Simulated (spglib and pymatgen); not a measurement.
```cif
data_Cu12Sb16Sm12
_chemical_formula_sum 'Sm12 Cu12 Sb16'
_space_group_name_H-M_alt 'I-43d'
_space_group_IT_number 220
_space_group_name_Hall 'I -4bd 2c 3'
_cell_length_a 9.66335
_cell_length_b 9.66335
_cell_length_c 9.66335
_cell_angle_alpha 90.000
_cell_angle_beta 90.000
_cell_angle_gamma 90.000
loop_
_atom_site_label
_atom_site_type_symbol
_atom_site_symmetry_multiplicity
_atom_site_Wyckoff_symbol
_atom_site_fract_x
_atom_site_fract_y
_atom_site_fract_z
_atom_site_occupancy
Sm1 Sm 12 b 0.12500 0.50000 0.25000 1
Cu1 Cu 12 a 0.00000 0.25000 0.37500 1
Sb1 Sb 16 c 0.17092 0.17092 0.17092 1
```

Question: List the strongest reflections for Co Kα radiation (λ = 1.79026 Å).

Answer: Simulated powder pattern, Co Kα, λ = 1.79026 Å (kinematic, ideal powder, no thermal factors, no anomalous dispersion; the 30 strongest lines at most, above 1 %, up to 2θ = 90°):

| 2θ (°) | d (Å) | I/Imax (%) | hkl |
|---|---|---|---|
| 26.23 | 3.945 | 2.1 | (211) |
| 30.38 | 3.417 | 1.8 | (220) |
| 34.07 | 3.056 | 54 | (310) |
| 40.56 | 2.583 | 100 | (321) |
| 48.95 | 2.161 | 35 | (420) |
| 51.50 | 2.060 | 11 | (332) |
| 53.98 | 1.973 | 16 | (422) |
| 56.37 | 1.895 | 11 | (431)+(510) |
| 60.98 | 1.764 | 6.6 | (521) |
| 65.38 | 1.657 | 2.4 | (530) |
| 69.64 | 1.568 | 17 | (611)+(532) |
| 71.73 | 1.528 | 13 | (620) |
| 73.79 | 1.491 | 9.1 | (541) |
| 77.84 | 1.425 | 7.0 | (631) |
| 79.85 | 1.395 | 8.9 | (444) |
| 81.84 | 1.367 | 4.0 | (543)+(710) |
| 83.82 | 1.340 | 7.5 | (640) |
| 85.80 | 1.315 | 15 | (552)+(721) |
| 87.77 | 1.291 | 7.8 | (642) |

The structure is the DFT-relaxed one (GGA, GGA+U or r2SCAN) of Materials Project entry mp-1188666. Worked out with spglib and pymatgen to 0.01 Å.
